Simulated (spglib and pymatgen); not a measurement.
Consider the following.

```yaml
crystal:
  lattice:
    - [0.00000, 5.38699, 5.38699]
    - [5.38699, 0.00000, 5.38699]
    - [5.38699, 5.38699, 0.00000]
  atoms:
    - { symbol: Nb, position: [0.62500, 0.12500, 0.62500] }
    - { symbol: Nb, position: [0.62500, 0.62500, 0.62500] }
    - { symbol: Nb, position: [0.12500, 0.62500, 0.62500] }
    - { symbol: Nb, position: [0.62500, 0.62500, 0.12500] }
    - { symbol: Tl, position: [0.62500, 0.12500, 0.12500] }
    - { symbol: Tl, position: [0.12500, 0.12500, 0.62500] }
    - { symbol: Tl, position: [0.12500, 0.62500, 0.12500] }
    - { symbol: Tl, position: [0.12500, 0.12500, 0.12500] }
    - { symbol: O, position: [0.93720, 0.56280, 0.93720] }
    - { symbol: O, position: [0.68720, 0.31280, 0.31280] }
    - { symbol: O, position: [0.56280, 0.93720, 0.56280] }
    - { symbol: O, position: [0.31280, 0.68720, 0.68720] }
    - { symbol: O, position: [0.93720, 0.93720, 0.56280] }
    - { symbol: O, position: [0.31280, 0.68720, 0.31280] }
    - { symbol: O, position: [0.56280, 0.56280, 0.93720] }
    - { symbol: O, position: [0.68720, 0.31280, 0.68720] }
    - { symbol: O, position: [0.56280, 0.93720, 0.93720] }
    - { symbol: O, position: [0.31280, 0.31280, 0.68720] }
    - { symbol: O, position: [0.93720, 0.56280, 0.56280] }
    - { symbol: O, position: [0.68720, 0.68720, 0.31280] }
    - { symbol: O, position: [0.00000, 0.00000, 0.00000] }
    - { symbol: O, position: [0.25000, 0.25000, 0.25000] }
```

Find the space group, the conventional cell and the occupied Wyckoff positions.

Cubic, point group m-3m, Pearson symbol cF88; the primitive cell holds 22 atoms. Sites, in one of the equivalent choices of origin:

Space group Fd-3m, origin choice 1 (No. 227); a = b = c = 10.774 Å, α = β = γ = 90.00°

```json
[
 {"atom": "Nb", "site": "16c", "symmetry": ".-3m", "x": "0.1250", "y": "0.1250", "z": "0.1250"},
 {"atom": "Tl", "site": "16d", "symmetry": ".-3m", "x": "0.6250", "y": "0.6250", "z": "0.6250"},
 {"atom": "O", "site": "48f", "symmetry": "2.mm", "x": "0.0000", "y": "0.0000", "z": "0.1872"},
 {"atom": "O", "site": "8b", "symmetry": "-43m", "x": "0.5000", "y": "0.5000", "z": "0.5000"}
]
```

The structure is the DFT-relaxed one (GGA, GGA+U or r2SCAN) of Materials Project entry mp-33658. (spglib and pymatgen; tolerance 0.01 Å.)
